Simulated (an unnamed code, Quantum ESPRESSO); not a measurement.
## Code comparison for Li3In (P1, 4 atoms in the cell)

Self-consistent single point.

```xyz
4
Lattice="0.0000 3.2935 3.2935 3.2935 0.0000 3.2935 3.2935 3.2935 0.0000" Properties=species:S:1:pos:R:3 pbc="T T T"
Li     1.6680     1.6286     1.6402
Li     4.9165     4.9451     4.9485
Li     3.2908     3.3152     3.2895
In     0.0052    -0.0085     0.0022
```

Shared settings, as the unnamed code writes them: kpoints.mp_grid.grid = 6 6 6; scf.occupations.method = gaussian; scf.occupations.width = 0.136 eV. Potentials and cutoffs stand in the table.

```tsv
code	model	pressure (GPa)	largest force (eV/Å)	cutoff
Quantum ESPRESSO	LDA (PZ), GBRV 1.5 ultrasoft (LDA) pseudopotentials	-2.13	0.067	40 Ry
unnamed code	LDA (PW92), PAW files made with PBE	-1.71	0.066	420 eV
```

Size of the force on each atom (eV/Å): Sizes of forces hide their directions.

```json
[
 {"code": "Quantum ESPRESSO", "Li1": "0.067", "Li2": "0.063", "Li3": "0.050", "In4": "0.023"},
 {"code": "unnamed code", "Li1": "0.066", "Li2": "0.063", "Li3": "0.050", "In4": "0.023"}
]
```

The spread over the programs that give each value: pressure within 0.42 GPa; largest force within 0.001 eV/Å.

The unnamed code's pressure is given at a fixed set of plane waves, as the other plane-wave codes print theirs. The same LDA comes in different parametrisations, which differ slightly.

The starting cell comes from a database of computed structures (which also holds hypothetical and non-ambient phases and stackings), without a prior relaxation at this level. Its atoms were displaced at random from the sites of space group no. 225.

Keys are those of the unnamed code.
